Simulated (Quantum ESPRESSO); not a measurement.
## Habitual settings against a tight run: LaAu (P1, 8 atoms in the cell)

Self-consistent single point.

```
LaAu
1.0
    7.65052     0.00000     0.00000
    0.00000     4.89360     0.00000
    0.00000     0.00000     5.88454
La Au
4 4
Direct
  0.19204   0.25679   0.63871
  0.80241   0.76447   0.36951
  0.31002   0.74961   0.15349
  0.70115   0.24736   0.85945
  0.04511   0.26777   0.13279
  0.94381   0.74239   0.85211
  0.45003   0.73923   0.64252
  0.55544   0.23238   0.35142
```

Method: PBEsol, GBRV 1.5 ultrasoft (PBESOL) pseudopotentials (plane waves; Quantum ESPRESSO).

Base settings: ecutwfc = 40 Ry; ecutrho = 320 Ry; occupations = smearing; smearing = fermi-dirac; degauss = 0.0073499 Ry; potentials = {La: la_pbesol_v1.uspp.F.UPF, Au: au_pbesol_v1.uspp.F.UPF}; K_POINTS = automatic 2 4 3 1 1 1; conv_thr = 1e-10 Ry; mixing_beta = 0.3.

Tight run (finer mesh or higher cutoff; not a proven limit): ecutwfc: 40 Ry → 56 Ry; ecutrho: 320 Ry → 448 Ry; conv_thr: 1e-10 Ry → 7.3e-11 Ry; K_POINTS: automatic 2 4 3 1 1 1 → automatic 3 6 5 1 1 1. It gave Fermi level (on the code's own zero) 12.45 eV; pressure -1.82 GPa; largest force (vector length) 0.707 eV/Å.

Quick runs, as changes from the base:
- A: the base itself
- B: ecutwfc: 40 Ry → 24 Ry; ecutrho: 320 Ry → 192 Ry; K_POINTS: automatic 2 4 3 1 1 1 → automatic 3 3 3 1 1 1
- C: ecutwfc: 40 Ry → 20 Ry; ecutrho: 320 Ry → 160 Ry; conv_thr: 1e-10 Ry → 7.3e-06 Ry; K_POINTS: automatic 2 4 3 1 1 1 → automatic 4 4 4 1 1 1

Energies are extrapolated to zero smearing width, which holds to low order in the width alone (under cold and Methfessel-Paxton smearing the free energy itself is taken).

Dashes: pressure of C, not trusted under this conv_thr with d or f elements.

The count of work is k-points × plane waves × bands × iterations; it is no time. Core times come from one kind of shared machine and are given to one figure; runs under 30 s give none.

The starting cell comes from a database of computed structures (which also holds hypothetical and non-ambient phases and stackings), without a prior relaxation at this level. Its atoms were displaced at random from the sites of space group no. 62. Without a gap this mesh is coarse (it stands for a supercell whose shortest vector is 15 Å).

```csv
run,energy less tight (meV/atom),pressure less tight (GPa),largest miss in a force vector (eV/Å),count of work / tight,core time / tight (rough)
A,19.7,0.10,0.065,0.17,0.2
B,20.5,-0.65,0.042,0.093,0.1
C,210.5,–,0.067,0.085,0.09
```

Among the runs at the tight run's level, the energy misses run from 19.7 to 210.5 meV/atom.

Left out of this page: 2 runs of the series outside the window shown, repeating another row's setting, or not comparable.
